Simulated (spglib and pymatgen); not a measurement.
# LiMg structure problem

```
CELL_PARAMETERS angstrom
      5.03650     0.00000     0.00000
      0.00000     1.59973     7.94832
      0.00000    -1.59973     7.94832
ATOMIC_POSITIONS crystal
  Li 0.00000 0.99859 0.99859
  Li 0.00000 0.66524 0.66524
  Li 0.50000 0.11161 0.11161
  Mg 0.00000 0.33247 0.33247
  Mg 0.50000 0.44996 0.44996
  Mg 0.50000 0.77545 0.77545
```

**Question.** Reduce this cell to its standard setting and name the space group.

**Answer.** Orthorhombic, point group mm2, Pearson symbol oS12; the primitive cell holds 6 atoms. Sites, in one of the equivalent choices of origin:

Space group Amm2 (No. 38); a = 5.037 Å, b = 3.199 Å, c = 15.897 Å, α = 90.00°, β = 90.00°, γ = 90.00°

```tsv
atom	site	symmetry	x	y	z
Li	2a	mm2	0.0000	0.0000	0.0014
Li	2a	mm2	0.0000	0.0000	0.3348
Li	2b	mm2	0.5000	0.5000	0.3884
Mg	2a	mm2	0.0000	0.0000	0.6675
Mg	2b	mm2	0.5000	0.5000	0.0500
Mg	2b	mm2	0.5000	0.5000	0.7246
```

The structure is the DFT-relaxed one (GGA, GGA+U or r2SCAN) of Materials Project entry mp-1094575. Worked out with spglib and pymatgen to 0.01 Å.
